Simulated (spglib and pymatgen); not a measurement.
```cif
data_Eu4Na4Nb8O24
_chemical_formula_sum 'Na4 Eu4 Nb8 O24'
_space_group_name_H-M_alt 'Fm-3m'
_space_group_IT_number 225
_space_group_name_Hall '-F 4 2 3'
_cell_length_a 8.10713
_cell_length_b 8.10713
_cell_length_c 8.10713
_cell_angle_alpha 90.000
_cell_angle_beta 90.000
_cell_angle_gamma 90.000
loop_
_atom_site_label
_atom_site_type_symbol
_atom_site_symmetry_multiplicity
_atom_site_Wyckoff_symbol
_atom_site_fract_x
_atom_site_fract_y
_atom_site_fract_z
_atom_site_occupancy
Na1 Na 4 a 0.00000 0.00000 0.00000 1
Eu1 Eu 4 b 0.50000 0.50000 0.50000 1
Nb1 Nb 8 c 0.25000 0.25000 0.25000 1
O1 O 24 d 0.00000 0.25000 0.25000 1
```

Do the factor-group analysis of the Γ-point phonons.

Point group m-3m, 10 atoms in the primitive cell, 30 modes. Γ = T2g + A2u + Eu + 6T1u + 2T2u. Acoustic: T1u. IR active: 5T1u. Raman active: T2g. Silent: A2u + Eu + 2T2u. (Labels as in phonopy's character tables, standard setting.)

Structure: Materials Project mp-1519267, relaxed with DFT. By spglib and pymatgen, symprec 0.01 Å.
